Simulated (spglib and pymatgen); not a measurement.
Space group P6₃mc (No. 186); a = 5.685 Å, b = 5.685 Å, c = 9.227 Å, α = 90.00°, β = 90.00°, γ = 120.00°

| atom | site | symmetry | x | y | z |
|---|---|---|---|---|---|
| K | 2a | 3m. | 0.0000 | 0.0000 | 0.0973 |
| K | 2b | 3m. | 0.6667 | 0.3333 | 0.3734 |
| Ge | 2b | 3m. | 0.3333 | 0.6667 | 0.2574 |
| F | 6c | .m. | 0.0354 | 0.5177 | 0.1419 |
| F | 6c | .m. | 0.1802 | 0.3604 | 0.3654 |

### Question
Generate every atomic position in the conventional cell.

### Answer
18 atoms, in fractional coordinates:

```csv
atom,x,y,z
K,0.0000,0.0000,0.0973
K,0.0000,0.0000,0.5973
K,0.3333,0.6667,0.8734
K,0.6667,0.3333,0.3734
Ge,0.3333,0.6667,0.2574
Ge,0.6667,0.3333,0.7574
F,0.0354,0.5177,0.1419
F,0.4823,0.5177,0.1419
F,0.4823,0.9646,0.1419
F,0.5177,0.0354,0.6419
F,0.5177,0.4823,0.6419
F,0.9646,0.4823,0.6419
F,0.1802,0.3604,0.3654
F,0.1802,0.8198,0.3654
F,0.3604,0.1802,0.8654
F,0.6396,0.8198,0.3654
F,0.8198,0.1802,0.8654
F,0.8198,0.6396,0.8654
```

Structure: Materials Project mp-14168, relaxed with DFT. (spglib and pymatgen; tolerance 0.01 Å.)
